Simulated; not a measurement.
Spin states of [Si(Me)3(OH)]+, started from a rough parent molecule geometry. Each multiplicity (2, 4) was relaxed separately from this start (or a copy with other small noise):

```xyz
15

C     -0.2569     1.2346    -1.2954
Si    -0.1514     0.0927     0.1983
C     -0.9840    -1.6116    -0.1758
C      1.6284    -0.1056     0.7888
O     -1.1037     0.6510     1.4705
H      0.2961     0.8323    -2.1301
H      0.2082     2.2471    -1.0632
H     -1.2095     1.4306    -1.6204
H     -0.9895    -2.2478     0.7148
H     -0.4368    -2.1194    -0.9842
H     -2.0764    -1.4884    -0.4731
H      2.2292    -0.5286     0.0193
H      2.0930     0.8394     1.0493
H      1.6887    -0.7556     1.6664
H     -0.9354     1.5295     1.8350
```

Charge 1. Energies are electronic, without zero-point terms. Only these multiplicities were tried. The multiplicity alone is fixed; the spatial state is the one that the search reached.

Results with PBE0/def2-TZVP (unrestricted):

```
state    ΔE (kcal/mol)  <S²>  point group                                                                        bonding                              Hessian
-------  -------------  ----  -----------  -----------------------------------------------------------------------------  -----------------------------------
doublet            0.0  0.75           C1               same bonds, four-coordinate with largest angles of 122° and 118°                              minimum
quartet           94.9  3.76           Cs  complex of CH4OSi + CH3 + CH3 (closest contact Si···C 2.5 Å, total charge +1)  minimum of the loosely bound pieces
```

- doublet: distances Si2–C1 1.838 Å, Si2–C3 1.835 Å, Si2–C4 2.201 Å, Si2–O5 1.608 Å; angles at Si2 99, 100, 101, 111, 118, 122°.
- quartet: distances Si2–C3 1.881 Å, Si2–O5 1.616 Å; angles at Si2 114°.

quartet: Which piece holds the charge and spin is not read from the run.
quartet: Distances between the pieces and their soft modes are only loosely converged.
